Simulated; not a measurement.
Molecule: sum formula ZnNH2F, charge 0, multiplicity 1. SMILES: [NH2][Zn][F]
Coordinates optimised at B3LYP-D3(BJ)/def2-TZVP:
```
N
H 1 1.0128
H 1 1.0128 2 107.63
Zn 1 1.8180 2 114.59 3 128.72
F 4 1.7549 1 175.00 2 117.43
```

Quantity: vertical ionisation energy (to the doublet state of charge +1; each state is the SCF solution reached for its spin), in eV. Correlated levels leave the core frozen unless marked. Open shells are spin-unrestricted. No spin-orbit coupling. Frozen are the shells of the preceding noble gas and the d and f shells that filled before the atom's block. No relativistic terms. Basis-set limits of correlation are two-point, X^-3; Hartree-Fock from the larger set.

```csv
level,program,vertical ionisation energy (eV)
HF/def2-QZVPPD,unnamed code,8.40
PBE/def2-TZVPD,unnamed code,9.99
BHLYP/def2-TZVPD,unnamed code,9.81
B2PLYP/def2-TZVPD,unnamed code,10.07
RI-MP2/def2-QZVPPD,unnamed code,10.29
"RI-MP2/CBS(def2-TZVPPD,def2-QZVPPD)",unnamed code,10.36
SCS-MP2/def2-SVPD,unnamed code,9.95
CCSD/def2-SVPD,unnamed code,9.80
CCSD(T)/def2-SVPD,unnamed code,9.89
```
